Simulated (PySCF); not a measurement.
Gas-phase reaction: 3 B(OCH3)3 + C6H6 → (HBO2)3 + 3 CH3CHO (ethanal) + 3 C3H6 (propylene)

Method: PySCF energies plus ideal-gas RRHO corrections (1 bar). S°(298 K) at PBE0/def2-TZVP differs from the NASA 1993 table for (HBO2)3 (+10 J/mol/K); whether the harmonic model or the table's entry is off was not settled. † marks an energy on the PBE0/def2-TZVP geometry and frequencies; other levels use their own. 6-31G* has spherical d functions here. All species are closed-shell singlets. B3LYP is the form with VWN-RPA correlation. The harmonic model lacks anharmonicity and excited electronic states, which grow with temperature; levels with a mode under 35 cm⁻¹ are left out. Internal rotation in B(OCH3)3, (HBO2)3, CH3CHO (ethanal), C3H6 (propylene) is treated as a harmonic vibration of one conformer, which makes the entropy rough.

ΔH° and ΔS° at 298 K: B3LYP/6-31G* 17 kJ, 449 J/K; B3LYP/def2-TZVP† -86 kJ, 474 J/K; BLYP/def2-TZVP† -130 kJ, 474 J/K; HF/6-31G* -36 kJ, 509 J/K; HF/def2-TZVP† -106 kJ, 474 J/K; M06-2X/def2-TZVP† 6 kJ, 474 J/K.

Task: With the heat capacities included, give log10 K (1 bar) at 500, 1000, 1400, 2000, 2500 K from B3LYP/6-31G*, B3LYP/def2-TZVP†, BLYP/def2-TZVP†, HF/6-31G*, HF/def2-TZVP†, M06-2X/def2-TZVP†.

Result: 
| T (K) | B3LYP/6-31G* | B3LYP/def2-TZVP† | BLYP/def2-TZVP† | HF/6-31G* | HF/def2-TZVP† | M06-2X/def2-TZVP† |
|---|---|---|---|---|---|---|
| 500 | 21.7 | 33.7 | 38.4 | 30.4 | 35.9 | 24.2 |
| 1000 | 22.4 | 29.1 | 31.5 | 28.4 | 30.2 | 24.4 |
| 1400 | 22.4 | 27.6 | 29.3 | 27.7 | 28.4 | 24.2 |
| 2000 | 22.2 | 26.2 | 27.4 | 26.9 | 26.8 | 23.8 |
| 2500 | 21.9 | 25.4 | 26.4 | 26.4 | 25.9 | 23.5 |
